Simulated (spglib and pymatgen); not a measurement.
SmMnSi: a form to analyse

```
SmMnSi
1.0
    3.97197     0.00000     0.00000
    0.00000     3.97197     0.00000
    0.00000     0.00000     7.33290
Sm Mn Si
2 2 2
Direct
  0.00000   0.50000   0.32730
  0.50000   0.00000   0.67270
  0.00000   0.00000   0.00000
  0.50000   0.50000   0.00000
  0.00000   0.50000   0.80864
  0.50000   0.00000   0.19136
```

**Question.** Give the reciprocal lattice vectors (with 2π) and the volume of the Brillouin zone.

**Answer.** rows in 1/Å:
```
1.5819  0.0000  0.0000
0.0000  1.5819  0.0000
0.0000  0.0000  0.8568
```

Zone volume 2.144 Å⁻³.

**Question.** Reduce the Γ-centred 6×6×4 Monkhorst–Pack mesh by symmetry and time reversal: how many points are left?

**Answer.** 30 of 144.

Structure: Materials Project mp-1019102, relaxed with DFT. Worked out with spglib and pymatgen to 0.01 Å.
